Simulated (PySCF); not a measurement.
Gas-phase reaction: 4 I₂ + 2 SiH₃ = 2 SiI₄ + 3 H₂

Computed with PySCF (xtb for GFN2) and rigid-rotor harmonic-oscillator thermochemistry at 1 bar. † marks an energy on the PBE0/def2-TZVP geometry and frequencies; other levels use their own. CCSD(T) freezes the core. Open shells (unrestricted): SiH₃ (multiplicity 2); the rest are closed-shell singlets. GFN2 has no spin-polarisation term. I: scalar-relativistic def2 core potential, no spin-orbit coupling. CCSD(T) isn't extrapolated to the basis-set limit. The harmonic model lacks anharmonicity and excited electronic states, which grow with temperature; levels with a mode under 35 cm⁻¹ are left out. Soft modes under 120 cm⁻¹ make the harmonic entropy rough for SiI₄.

| level | ΔE electronic, kJ | ΔH°(298 K), kJ | ΔS°(298 K), J/K | ΔG°(1600 K), kJ |
|---|---|---|---|---|
| CCSD(T)/def2-SVP† | -820 | -823 | -253 | -477 |
| GFN2-xTB | -548 | -562 | -245 | -223 |
| HF/def2-TZVP† | -692 | -695 | -253 | -349 |
| PBE0/def2-QZVP† | -846 | -849 | -253 | -503 |
| PBE0/def2-TZVP | -860 | -863 | -253 | -517 |
| r2SCAN/def2-TZVP† | -890 | -892 | -253 | -547 |
| ωB97M-V/def2-TZVP† | -908 | -911 | -253 | -566 |
ΔH° is lowest at ωB97M-V/def2-TZVP† and highest at GFN2-xTB. No reference value is set beside these.
